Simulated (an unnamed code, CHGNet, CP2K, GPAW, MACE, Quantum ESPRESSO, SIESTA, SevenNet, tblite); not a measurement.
## Running random packing of Ge88H12 (at. %) (106 atoms) with CP2K

Wanted: CP2K inputs and outputs for random packing of Ge88H12 (at. %) (106 atoms), checked against a plane-wave reference.

Calculated with CP2K 2026.2; the method is named at each step.

## (1) The starting structure

The cell holds 106 atoms: 93 Ge and 13 H. Its edges and angles: a = 12.793 Å, b = 12.793 Å, c = 12.793 Å, α = 90.0°, β = 90.0°, γ = 90.0°. 106 atoms (93 Ge, 13 H) packed at random in a cube at 5.37 g/cm³ and pushed apart as soft spheres; a start for melting by ab initio MD, not an equilibrated structure. Then every atom was moved at random, 0.02 Å r.m.s. a Cartesian component (hydrogen 0.6 of that).

The yardstick, on the same geometry:

| Property | Result |
| --- | --- |
| method | Kohn-Sham DFT, PBE, SSSP efficiency 1.3.0 pseudopotentials, plane waves (Quantum ESPRESSO 7.5); sssp-pbe-1.3.0-efficiency, cutoffs 45/360 Ry, Γ point |
| r.m.s. force component | 1.277 eV/Å |
| longest force | 5.403 eV/Å |
| pressure | 8.12 GPa |
| time | 8.5 min on 4 MPI ranks of Arm Neoverse V2, shared host |
| CPU time | 34 min |

## (2) PBE, DZVP-MOLOPT-SR, 450/50 Ry, diagonalisation

Method: Kohn-Sham DFT, PBE, GTH-PBE pseudopotentials, Gaussian and plane waves, DZVP-MOLOPT-SR-GTH, diagonalisation.

The input, input.inp:

```
&GLOBAL
  PROJECT cell
  RUN_TYPE ENERGY_FORCE
  PRINT_LEVEL LOW
&END GLOBAL
&FORCE_EVAL
  METHOD QS
  STRESS_TENSOR ANALYTICAL
  &DFT
    BASIS_SET_FILE_NAME BASIS_MOLOPT
    POTENTIAL_FILE_NAME GTH_POTENTIALS
    &MGRID
      CUTOFF 450
      REL_CUTOFF 50
    &END MGRID
    &QS
      EPS_DEFAULT 1.0E-12
    &END QS
    &SCF
      SCF_GUESS ATOMIC
      EPS_SCF 1.0E-06
      MAX_SCF 200
      ADDED_MOS 45
      &DIAGONALIZATION
        ALGORITHM STANDARD
      &END DIAGONALIZATION
      &SMEAR ON
        METHOD FERMI_DIRAC
        ELECTRONIC_TEMPERATURE [K] 580
      &END SMEAR
      &MIXING
        METHOD BROYDEN_MIXING
        ALPHA 0.15
        NBROYDEN 8
      &END MIXING
      &PRINT
        &RESTART OFF
        &END RESTART
      &END PRINT
    &END SCF
    &XC
      &XC_FUNCTIONAL PBE
      &END XC_FUNCTIONAL
    &END XC
    &PRINT
      &MULLIKEN ON
      &END MULLIKEN
      &LOWDIN ON
      &END LOWDIN
      &MO ON
        EIGENVALUES T
        OCCUPATION_NUMBERS T
        MO_INDEX_RANGE 182 205
        &EACH
          QS_SCF 0
        &END EACH
        ADD_LAST NUMERIC
      &END MO
    &END PRINT
  &END DFT
  &SUBSYS
    &CELL
      A 12.79340 0.00000 0.00000
      B 0.00000 12.79340 0.00000
      C 0.00000 0.00000 12.79340
    &END CELL
    &TOPOLOGY
      COORD_FILE_NAME structure.xyz
      COORD_FILE_FORMAT XYZ
    &END TOPOLOGY
    &KIND Ge
      BASIS_SET DZVP-MOLOPT-SR-GTH-q4
      POTENTIAL GTH-PBE-q4
    &END KIND
    &KIND H
      BASIS_SET DZVP-MOLOPT-SR-GTH-q1
      POTENTIAL GTH-PBE-q1
    &END KIND
  &END SUBSYS
  &PRINT
    &FORCES ON
    &END FORCES
    &STRESS_TENSOR ON
    &END STRESS_TENSOR
  &END PRINT
&END FORCE_EVAL
```

The input, structure.xyz:

```xyz
106

Ge 5.60210 2.70478 3.93666
Ge 8.15579 6.54165 2.96871
Ge 12.47484 0.00026 1.50489
Ge 11.83530 6.11716 1.58497
Ge 5.19118 12.16563 5.13310
Ge 7.31680 4.84563 9.15445
Ge 4.60383 10.66765 11.63214
Ge 1.11968 0.26700 7.73080
Ge 4.92763 1.55197 8.48215
Ge 3.23686 0.61306 6.99326
Ge 1.04906 9.23236 10.64078
Ge 4.92968 3.48300 10.48202
Ge 12.18853 10.80492 11.42770
Ge 12.17433 10.07659 9.13167
Ge 2.99353 0.93277 11.98435
Ge 9.97297 6.11934 7.20588
Ge 0.95247 12.44785 5.49694
Ge 3.74744 5.17403 7.91451
Ge 8.08530 12.61800 6.14045
Ge 10.08990 1.30467 5.86283
Ge 3.66787 9.10417 6.34130
Ge 6.44429 6.63977 5.28060
Ge 8.88681 11.82123 12.46307
Ge 11.41517 12.75041 9.81574
Ge 5.98885 5.03625 0.69826
Ge 8.25469 1.31682 12.67698
Ge 3.61183 6.53947 3.50501
Ge 6.70656 12.05752 0.45314
Ge 9.64047 3.34535 9.98538
Ge 3.11686 1.29789 3.77955
Ge 9.65787 3.96224 1.83227
Ge 10.94603 2.08174 12.56824
Ge 4.49266 12.09744 8.88655
Ge 5.02256 4.55790 6.02825
Ge 8.85610 9.53991 2.63685
Ge 5.25105 0.53144 11.55602
Ge 6.61496 9.21790 10.72189
Ge 11.01691 4.16528 3.93256
Ge 9.95160 12.69361 1.49849
Ge 12.66930 3.82100 10.10717
Ge 6.81799 10.42150 4.78345
Ge 11.75151 10.11510 1.76421
Ge 11.67091 1.31503 3.42569
Ge 2.75237 9.40481 1.69487
Ge 11.67769 2.08238 8.89896
Ge 4.44148 11.22902 1.88344
Ge 8.38786 7.73988 0.40734
Ge 8.07353 2.36051 7.19872
Ge 1.78775 4.10067 8.58872
Ge 4.21543 6.54600 0.62393
Ge 0.49063 0.67984 11.99113
Ge 3.18070 10.77473 4.29039
Ge 8.38262 2.11002 3.98399
Ge 8.78049 4.22886 4.93122
Ge 1.66161 5.63690 6.19124
Ge 7.09484 9.85987 1.16689
[... 46 atom lines left out ...]
H 1.24019 2.59796 1.59048
H 11.99407 7.43271 10.95384
H 5.45152 11.06501 7.06324
H 3.39127 8.67802 11.42387
```

Launch:

```
$ OMP_NUM_THREADS=2 cp2k.psmp -i input.inp > output.txt
```

Numbers of over 12 decimals in the logs are rounded to 6 here.

Log:

```text
CP2K| version string:                                       CP2K version 2026.2
 CP2K| Input file name                                                 input.inp
 GLOBAL| Basis set file name                                        BASIS_MOLOPT
 GLOBAL| Potential file name                                      GTH_POTENTIALS
 GLOBAL| Run type                                                   ENERGY_FORCE
 GLOBAL| Total number of message passing processes                             1
 GLOBAL| Number of threads for this process                                    2
 TOTAL NUMBERS AND MAXIMUM NUMBERS
  Total number of            - Atomic kinds:                                   2
                             - Atoms:                                        106
                             - Shell sets:                                   106
                             - Shells:                                       504
                             - Primitive Cartesian functions:                437
                             - Cartesian basis functions:                   1367
                             - Spherical basis functions:                   1274
  Maximum angular momentum of- Orbital basis functions:                        2
                             - Local part of the GTH pseudopotential:          2
                             - Non-local part of the GTH pseudopotential:      4
 SCF PARAMETERS         Density guess:                                    ATOMIC
                        max_scf:                                             200
                        eps_scf:                                        1.00E-06
                        added MOs                                        45    0
                        Mixing method:                            BROYDEN_MIXING
                                                charge density mixing in g-space
                        Smear method:                                FERMI_DIRAC
                        Electronic temperature [K]:                        580.0
                        Electronic temperature [a.u.]:                  1.84E-03
                        Accuracy threshold:                             1.00E-10
 Extrapolation method: initial_guess
 Number of electrons:                                                        385
 Number of occupied orbitals:                                                193
 Number of molecular orbitals:                                               238
 Number of orbital functions:                                               1274
 Number of independent orbital functions:                                   1274
 SCF WAVEFUNCTION OPTIMIZATION
  Step     Update method      Convergence         Total energy    Change
     1 NoMix/Diag. 0.15E+00     0.67623755      -374.9290770518 -3.75E+02
     2 Broy./Diag. 0.15E+00     0.16962566      -373.0412850384  1.89E+00
     3 Broy./Diag. 0.15E+00     0.20761105      -371.8868634603  1.15E+00
     4 Broy./Diag. 0.15E+00     0.09668550      -371.2427109421  6.44E-01
     5 Broy./Diag. 0.15E+00     0.01558524      -370.5928730597  6.50E-01
     6 Broy./Diag. 0.15E+00     0.02421436      -370.0113145087  5.82E-01
     7 Broy./Diag. 0.15E+00     0.00351332      -369.8937494525  1.18E-01
[...]
17 Broy./Diag. 0.15E+00     0.00000301      -369.7701531896 -1.35E-04
    18 Broy./Diag. 0.15E+00     0.00000366      -369.7702396700 -8.65E-05
    19 Broy./Diag. 0.15E+00     0.00000077      -369.7702772196 -3.75E-05
  *** SCF run converged in    19 steps ***
  Electronic density on regular grids:       -384.9999999999        0.0000000001
  Core density on regular grids:              384.9999999986       -0.0000000014
  Total charge density on r-space grids:       -0.0000000013
  Total charge density g-space grids:          -0.0000000013
  Overlap energy of the core charge distribution:               1.89529e-06
  Self energy of the core charge distribution:               -795.664032
  Core Hamiltonian energy:                                    191.825536
  Hartree energy:                                             346.339956
  Exchange-correlation energy:                               -112.256238
  Electronic entropic energy:                                  -0.015500
  Fermi energy:                                                 0.170817
  Total energy:                                              -369.770277
  Total energy (extrapolated to T->0):                       -369.762527
 MO| EIGENVALUES AND OCCUPATION NUMBERS
 MO|
 MO|  Index      Eigenvalue [a.u.]        Eigenvalue [eV]             Occupation
 MO|    182               0.152665               4.154236               1.999898
 MO|    183               0.154908               4.215263               1.999654
 MO|    184               0.157037               4.273187               1.998897
 MO|    185               0.158060               4.301034               1.998076
 MO|    186               0.159171               4.331276               1.996479
 MO|    187               0.160986               4.380640               1.990574
[...]
MO|    203               0.184438               5.018805               0.001203
 MO|    204               0.186071               5.063244               0.000495
 MO|    205               0.187893               5.112819               0.000183
 MO| Sum:                                                             385.000000
 MO| E(Fermi):            0.170817 a.u.          4.648172 eV
 !-----------------------------------------------------------------------------!
                     Mulliken Population Analysis
 #  Atom  Element  Kind  Atomic population                           Net charge
       1     Ge       1          3.936629                              0.063371
       2     Ge       1          3.949868                              0.050132
       3     Ge       1          4.001534                             -0.001534
       4     Ge       1          3.965147                              0.034853
       5     Ge       1          4.047844                             -0.047844
       6     Ge       1          4.064071                             -0.064071
[...]
# Total charge                            385.000000                  0.000000
 !-----------------------------------------------------------------------------!
 LOWDIN POPULATION ANALYSIS
 #  Atom  Element  Kind  Atomic population                           Net charge
[...]
104     H        2          1.199833                             -0.199833
     105     H        2          1.231438                             -0.231438
     106     H        2          1.205956                             -0.205956
 # Total charge                            385.000000                  0.000000
 ENERGY| Total FORCE_EVAL ( QS ) energy [hartree]           -369.770301
 FORCES| Atomic forces [hartree/bohr]
 FORCES|   Atom     x               y               z               |f|
 FORCES|      1  4.07881445E-03 -1.58870482E-02  1.91598455E-02   2.52217110E-02
 FORCES|      2  2.54839450E-03 -1.97530908E-03  1.51275186E-03   3.56154161E-03
 FORCES|      3 -2.72658514E-03  1.58009551E-02 -2.06105268E-02   2.61131818E-02
 FORCES|      4 -4.06049805E-02 -2.43897258E-02  6.05454077E-03   4.77522840E-02
 FORCES|      5 -5.29388482E-03  1.65348552E-02  2.16686719E-02   2.77661303E-02
 FORCES|      6 -3.56837342E-03 -3.42254581E-02 -4.40799635E-02   5.59210019E-02
[...]
FORCES|    104  4.63314644E-03 -9.54660001E-03  1.85490932E-02   2.13698965E-02
 FORCES|    105 -6.57295302E-03  1.05377728E-02 -1.43952809E-02   1.90124296E-02
 FORCES|    106  1.26568976E-03  1.31724521E-02 -4.18862457E-03   1.38802032E-02
 FORCES| Sum     3.29288739E-06  1.14301376E-06 -3.34237456E-07
 FORCES| Total atomic force                                       3.50161427E-06
 STRESS| Analytical stress tensor [bar]
 STRESS|                        x                   y                   z
 STRESS|      x        7.82905681144E+04  -9.32826418892E+03   7.62873246708E+03
 STRESS|      y       -9.32826418892E+03   9.16726369302E+04  -5.49257876465E+03
 STRESS|      z        7.62873246708E+03  -5.49257876465E+03   8.36276314546E+04
 STRESS| 1/3 Trace                                             8.45302788330E+04
```

Banners, paths, timers and routine set-up lines are dropped from the logs unmarked, and long logs keep their key lines alone; longer cuts are marked.

Against the reference:

```
r.m.s. force component                  : 1.306 eV/Å
r.m.s. difference of force components   : 101.3 meV/Å
longest difference of force vectors     : 444 meV/Å
force difference over r.m.s. force      : 7.934 %
slope of forces against the reference's : 1.019
correlation of force components         : 0.9972
pressure                                : 8.453 GPa
pressure difference                     : 0.3327 GPa
```

Length of the force difference by element (eV/Å):

| element | atoms | mean | most |
| --- | --- | --- | --- |
| Ge | 93 | 0.14 | 0.44 |
| H | 13 | 0.22 | 0.43 |

A closer look about Ge92, which bears the longest force: 9 atoms, nearest first, numbered in the order of the input, with positions taken from that point.

| atom | x | y | z | distance (Å) | Mulliken charge (e) | Fx | Fy | Fz (eV/Å) |
| --- | --- | --- | --- | --- | --- | --- | --- | --- |
| Ge92 | 0.00 | 0.00 | 0.00 | 0.00 | 0.08 | -0.02 | -4.67 | -2.50 |
| Ge25 | 1.06 | 2.01 | 0.27 | 2.29 | 0.01 | 2.43 | 2.39 | 0.05 |
| Ge61 | -0.32 | 1.23 | 1.94 | 2.32 | -0.14 | -2.02 | 0.90 | 4.42 |
| Ge68 | -1.80 | 1.49 | -0.13 | 2.34 | -0.10 | -3.86 | -1.67 | -1.08 |
| Ge12 | 0.00 | 0.45 | -2.74 | 2.77 | 0.00 | -0.36 | 0.32 | -0.53 |
| Ge65 | 2.51 | 0.26 | 1.26 | 2.82 | -0.13 | -0.30 | -0.99 | 0.23 |
| Ge36 | 0.32 | -2.50 | -1.66 | 3.02 | -0.04 | 1.78 | -0.04 | -0.56 |
| Ge15 | -1.94 | -2.10 | -1.23 | 3.11 | 0.12 | -0.51 | 1.74 | 2.37 |
| Ge85 | 2.69 | 0.22 | -1.91 | 3.30 | -0.08 | -0.41 | 0.05 | 0.36 |

Forces lie 7.9 % from the reference's.

## (3) PBE, TZV2P-MOLOPT (SR for Ge), 450/50 Ry, diagonalisation

Method: Kohn-Sham DFT, PBE, GTH-PBE pseudopotentials, Gaussian and plane waves, TZV2P-MOLOPT-GTH, diagonalisation.

input.inp: that of step 2 with these lines changed.

```diff
@@ -10,2 +10,3 @@
     BASIS_SET_FILE_NAME BASIS_MOLOPT
+    BASIS_SET_FILE_NAME BASIS_MOLOPT_UCL
     POTENTIAL_FILE_NAME GTH_POTENTIALS
@@ -71,3 +72,3 @@
     &KIND Ge
-      BASIS_SET DZVP-MOLOPT-SR-GTH-q4
+      BASIS_SET TZV2P-MOLOPT-SR-GTH-q4
       POTENTIAL GTH-PBE-q4
@@ -75,3 +76,3 @@
     &KIND H
-      BASIS_SET DZVP-MOLOPT-SR-GTH-q1
+      BASIS_SET TZV2P-MOLOPT-GTH-q1
       POTENTIAL GTH-PBE-q1
```

structure.xyz is that of step 2.

Launch:

```
$ OMP_NUM_THREADS=1 mpirun -np 4 cp2k.psmp -i input.inp > output.txt
```

Log:

```text
CP2K| version string:                                       CP2K version 2026.2
 CP2K| Input file name                                                 input.inp
 GLOBAL| Basis set file name                                        BASIS_MOLOPT
 GLOBAL| Potential file name                                      GTH_POTENTIALS
[... lines left out ...]
 Number of electrons:                                                        385
[... lines left out ...]
  Step     Update method    Convergence         Total energy    Change
[... lines left out ...]
  *** SCF run converged in    18 steps ***
[... lines left out ...]
  Fermi energy:                                                 0.167372
  Total energy:                                              -370.221856
  Total energy (extrapolated to T->0):                       -370.213841
[... lines left out ...]
 MO| E(Fermi):            0.167372 a.u.          4.554427 eV
[... lines left out ...]
 ENERGY| Total FORCE_EVAL ( QS ) energy [hartree]           -370.221870
[... lines left out ...]
 FORCES|      1  4.54859220E-03 -1.61599719E-02  1.86041450E-02   2.50589025E-02
 FORCES|      2  1.74044748E-03 -1.77018412E-03  1.25307780E-03   2.78081161E-03
 FORCES|      3 -4.44913440E-03  1.28592995E-02 -2.26301917E-02   2.64060970E-02
[...]
FORCES|    105 -3.27639137E-03  6.66842490E-03 -1.37994486E-02   1.56725050E-02
 FORCES|    106  9.53163337E-04  8.69731011E-03 -3.12659783E-03   9.29125059E-03
 FORCES| Sum     3.44464175E-06  1.16949554E-06 -5.81833230E-07
 FORCES| Total atomic force                                       3.68399328E-06
 STRESS| Analytical stress tensor [bar]
 STRESS|                        x                   y                   z
 STRESS|      x        8.27505114018E+04  -8.36693188249E+03   7.33696482232E+03
 STRESS|      y       -8.36693188249E+03   9.64323082933E+04  -5.79076907655E+03
 STRESS|      z        7.33696482232E+03  -5.79076907655E+03   8.84462480772E+04
 STRESS| 1/3 Trace                                             8.92096892575E+04
```

Compared with the plane-wave run:

```yaml
r_m_s_force_component: 1.303 eV/Å
r_m_s_difference_of_force_components: 40.59 meV/Å
longest_difference_of_force_vectors: 171.2 meV/Å
force_difference_over_r_m_s_force: 3.178 %
slope_of_forces_against_the_reference_s: 1.02
correlation_of_force_components: 0.9997
pressure: 8.921 GPa
pressure_difference: 0.8007 GPa
```

Against the first run (7.9 %), the force difference from the reference is 3.2 %, with 2163 basis functions against 1274: the larger basis brings the forces nearer, though not the pressure.

The difference per atom is largest on Ge (0.070 eV/Å on average, against 0.0092 on H).

(Part 1 of 2 ends here.)

[Also dropped from logs without a mark: logging warnings of Python, and SIESTA's first energy breakdown and zero terms.]

[Logs are printed without paths, hosts, clocks, repeated set-up lines and the standing remarks that a program may print on its own settings, such as how far it seeks lower states.]

[Hosts, paths, dates, database ids (printed as entryN), source tags and the programs' standing remarks are cut or masked in the printed files.]
